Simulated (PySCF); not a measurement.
Gas-phase reaction: SnH3Cl + 2 Cl ⇌ SnHCl + 2 HCl

Method: PySCF energies (xtb for GFN2) plus ideal-gas RRHO corrections (1 bar). † marks an energy on the PBE0/def2-TZVP geometry and frequencies; other levels use their own. Open shells (unrestricted): Cl (multiplicity 2, electronic degeneracy 6); the rest are closed-shell singlets. GFN2 has no spin-polarisation term. Spin-orbit splitting is ignored; it lowers the true energy and changes the entropy of Cl. Sn: scalar-relativistic def2 core potential, no spin-orbit coupling. SnH3Cl, SnHCl: computed as isolated molecules; such fragments, hydroxides, amides, oligomers or adducts are transient or little studied in the gas. The harmonic model lacks anharmonicity and excited electronic states, which grow with temperature; levels with a mode under 35 cm⁻¹ are left out.

ΔH° and ΔS° at 298 K: GFN2-xTB -488 kJ, 35 J/K; HF/def2-TZVP† -240 kJ, 35 J/K; PBE/def2-SVP -408 kJ, 35 J/K; LDA/def2-TZVP† -461 kJ, 35 J/K; ωB97X-V/def2-TZVP† -376 kJ, 35 J/K.

**Question.** With the heat capacities included, give log10 K (1 bar) at 1000, 1600, 1800, 2000, 2500 K from GFN2-xTB, HF/def2-TZVP†, PBE/def2-SVP, LDA/def2-TZVP†, ωB97X-V/def2-TZVP†.

**Answer.** 
```
T (K)  GFN2-xTB  HF/def2-TZVP†  PBE/def2-SVP  LDA/def2-TZVP†  ωB97X-V/def2-TZVP†
-----  --------  -------------  ------------  --------------  ------------------
1000       27.1           14.2          22.9            25.7                21.3
1600       17.2            9.2          14.6            16.4                13.6
1800       15.4            8.2          13.1            14.6                12.2
2000       13.9            7.5          11.8            13.2                11.0
2500       11.2            6.0           9.5            10.7                 8.9
```
